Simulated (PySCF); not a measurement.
Gas-phase reaction: SiHF + SiHF3 = 2 SiHF2

Computed with PySCF (xtb for GFN2) and rigid-rotor harmonic-oscillator thermochemistry at 1 bar. † marks an energy on the PBE0/def2-TZVP geometry and frequencies; other levels use their own. MP2 and CCSD(T) freeze the core. 6-31G* has spherical d functions here. Open shells (unrestricted): SiHF2 (multiplicity 2); the rest are closed-shell singlets. GFN2 has no spin-polarisation term. B3LYP is the form with VWN-RPA correlation. SiHF, SiHF2: computed as isolated molecules; such fragments, hydroxides, amides, oligomers or adducts are transient or little studied in the gas. MP2 isn't extrapolated to the basis-set limit; its ΔH°(298 K) is 165.3 kJ in def2-SVP and 163.3 kJ in def2-TZVPP. CCSD(T) isn't extrapolated to the basis-set limit; its ΔH°(298 K) is 183.2 kJ in def2-SVP and 180.5 kJ in def2-TZVPP. The harmonic model lacks anharmonicity and excited electronic states, which grow with temperature; levels with a mode under 35 cm⁻¹ are left out.

ΔH° and ΔS° at 298 K: B3LYP/6-31G* 170 kJ, 27 J/K; BLYP/def2-TZVP† 156 kJ, 27 J/K; CCSD(T)/def2-SVP† 183 kJ, 27 J/K; GFN2-xTB 207 kJ, 26 J/K; HF/6-31G* 127 kJ, 27 J/K; MP2/def2-SVP† 165 kJ, 27 J/K.

With the heat capacities included, give log10 K (1 bar) at 500, 1000, 1600, 2000, 2500 K from B3LYP/6-31G*, BLYP/def2-TZVP†, CCSD(T)/def2-SVP†, GFN2-xTB, HF/6-31G*, MP2/def2-SVP†.


```csv
T (K),B3LYP/6-31G*,BLYP/def2-TZVP†,CCSD(T)/def2-SVP†,GFN2-xTB,HF/6-31G*,MP2/def2-SVP†
500,-16.4,-14.9,-17.7,-20.3,-11.9,-15.9
1000,-7.5,-6.7,-8.2,-9.4,-5.2,-7.2
1600,-4.1,-3.7,-4.6,-5.4,-2.8,-4.0
2000,-3.0,-2.7,-3.4,-4.0,-1.9,-2.9
2500,-2.1,-1.8,-2.4,-2.9,-1.3,-2.0
```
